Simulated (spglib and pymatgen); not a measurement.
A powder of Nd2Ni12As7 is hexagonal.

Simulated powder pattern, Cu Kα1, λ = 1.54056 Å (kinematic, ideal powder, no thermal factors, no anomalous dispersion; the 18 strongest lines at most, above 1 %, up to 2θ = 90°):

| 2θ (°) | I/Imax (%) |
|---|---|
| 31.95 | 14 |
| 33.10 | 14 |
| 37.40 | 100 |
| 38.41 | 7.5 |
| 40.05 | 9.3 |
| 40.68 | 11 |
| 44.65 | 11 |
| 45.23 | 5.6 |
| 46.67 | 23 |
| 46.94 | 28 |
| 51.59 | 22 |
| 54.69 | 19 |
| 65.44 | 6.0 |
| 66.78 | 6.2 |
| 72.30 | 16 |
| 80.79 | 9.8 |
| 81.66 | 7.5 |
| 87.88 | 5.5 |

**Question.** What lattice and cell parameters give these lines?

**Answer.** Centring P, a = b = 9.366 Å, c = 3.868 Å, α = β = 90.00°, γ = 120.00°. Lines: 31.95° (2 0 -2 1), 33.10° (3 0 -3 0), 37.40° (1 2 -3 1)+(2 1 -3 1), 38.41° (2 2 -4 0), 40.05° (3 1 -4 0)+(1 3 -4 0), 40.68° (3 0 -3 1), 44.65° (4 0 -4 0), 45.23° (2 2 -4 1), 46.67° (3 1 -4 1)+(1 3 -4 1), 46.94° (0002), 51.59° (4 1 -5 0)+(1 4 -5 0), 54.69° (2 3 -5 1)+(3 2 -5 1), 65.44° (4 2 -6 1)+(2 4 -6 1), 66.78° (4 0 -4 2), 72.30° (4 1 -5 2)+(1 4 -5 2), 80.79° (1 2 -3 3)+(2 1 -3 3), 81.66° (1 6 -7 1)+(6 1 -7 1), 87.88° (3 5 -8 1)+(7 0 -7 1). The structure behind the pattern has space group P-6 (No. 174); the lines alone need not fix it.

Structure: Materials Project mp-1191002, relaxed with DFT. Worked out with spglib and pymatgen to 0.01 Å.
